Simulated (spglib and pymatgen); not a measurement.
## Cs2LiTmCl6: a form to analyse

```
CELL_PARAMETERS angstrom
      0.00000     5.20856     5.20856
      5.20856     0.00000     5.20856
      5.20856     5.20856     0.00000
ATOMIC_POSITIONS crystal
  Cs 0.75000 0.75000 0.75000
  Cs 0.25000 0.25000 0.25000
  Li 0.50000 0.50000 0.50000
  Tm 0.00000 0.00000 0.00000
  Cl 0.75096 0.24904 0.24904
  Cl 0.24904 0.75096 0.75096
  Cl 0.24904 0.75096 0.24904
  Cl 0.75096 0.24904 0.75096
  Cl 0.24904 0.24904 0.75096
  Cl 0.75096 0.75096 0.24904
```

### Question
Write the same structure as an XYZ file.

### Answer

```xyz
10
Lattice="0.0000 5.2086 5.2086 5.2086 0.0000 5.2086 5.2086 5.2086 0.0000" Properties=species:S:1:pos:R:3 pbc="T T T"
Cs     7.8128     7.8128     7.8128
Cs     2.6043     2.6043     2.6043
Li     5.2086     5.2086     5.2086
Tm     0.0000     0.0000     0.0000
Cl     2.5943     5.2086     5.2086
Cl     7.8228     5.2086     5.2086
Cl     5.2086     2.5943     5.2086
Cl     5.2086     7.8228     5.2086
Cl     5.2086     5.2086     2.5943
Cl     5.2086     5.2086     7.8228
```

The structure is the DFT-relaxed one (GGA, GGA+U or r2SCAN) of Materials Project entry mp-1112998. Worked out with spglib and pymatgen to 0.01 Å.
